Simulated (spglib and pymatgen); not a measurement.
Space group I-42d (No. 122); a = b = 6.146 Å, c = 12.042 Å, α = β = γ = 90.00°

```json
[
 {"atom": "Cd", "site": "4a", "symmetry": "-4..", "x": "0.0000", "y": "0.0000", "z": "0.0000"},
 {"atom": "Sn", "site": "4b", "symmetry": "-4..", "x": "0.0000", "y": "0.0000", "z": "0.5000"},
 {"atom": "As", "site": "8d", "symmetry": ".2.", "x": "0.2500", "y": "0.2454", "z": "0.3750"}
]
```

How many optical modes are there at Γ, of which symmetry, and which show in IR and Raman spectra?

Point group -42m, 8 atoms in the primitive cell, 24 modes. Γ = A1 + 2A2 + 3B1 + 4B2 + 7E. Acoustic: B2 + E. IR active: 3B2 + 6E. Raman active: A1 + 3B1 + 3B2 + 6E. Silent: 2A2. (Labels as in phonopy's character tables, standard setting.)

Structure: Materials Project mp-3829, relaxed with DFT. Worked out with spglib and pymatgen to 0.01 Å.
